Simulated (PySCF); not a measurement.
Gas-phase reaction: 2 Si2H5 + 4 SiH2F → 3 Si2H6 + 2 SiF2

Computed with PySCF and rigid-rotor harmonic-oscillator thermochemistry at 1 bar. † marks an energy on the PBE0/def2-TZVP geometry and frequencies; other levels use their own. MP2 freezes the core. 6-31G* has spherical d functions here. Open shells (unrestricted): Si2H5 (multiplicity 2), SiH2F (multiplicity 2); the rest are closed-shell singlets. B3LYP is the form with VWN-RPA correlation. Si2H5, SiH2F: computed as isolated molecules; such fragments, hydroxides, amides, oligomers or adducts are transient or little studied in the gas. MP2 isn't extrapolated to the basis-set limit; its ΔH°(298 K) is -716.9 kJ in def2-SVP and -732.7 kJ in def2-TZVPP. The harmonic model lacks anharmonicity and excited electronic states, which grow with temperature; levels with a mode under 35 cm⁻¹ are left out. Internal rotation in Si2H5, Si2H6 is treated as a harmonic vibration of one conformer, which makes the entropy rough.

| level | ΔE electronic, kJ | ΔH°(298 K), kJ | ΔS°(298 K), J/K | ΔG°(1600 K), kJ |
|---|---|---|---|---|
| B3LYP/6-31G* | -761 | -746 | -248 | -360 |
| B3LYP/def2-TZVP† | -736 | -723 | -248 | -338 |
| HF/6-31G* | -554 | -541 | -250 | -153 |
| MP2/def2-TZVPP† | -747 | -733 | -248 | -348 |
| PBE/def2-TZVP† | -727 | -713 | -248 | -329 |
| PBE0/def2-QZVP† | -711 | -697 | -248 | -313 |
| PBE0/def2-TZVP | -712 | -698 | -248 | -314 |
| r2SCAN/def2-TZVP† | -673 | -659 | -248 | -275 |
| LDA/def2-TZVP† | -819 | -805 | -248 | -421 |
| ωB97M-V/def2-TZVP† | -822 | -808 | -248 | -424 |
ΔH° is lowest at ωB97M-V/def2-TZVP† and highest at HF/6-31G*. No reference value is set beside these.
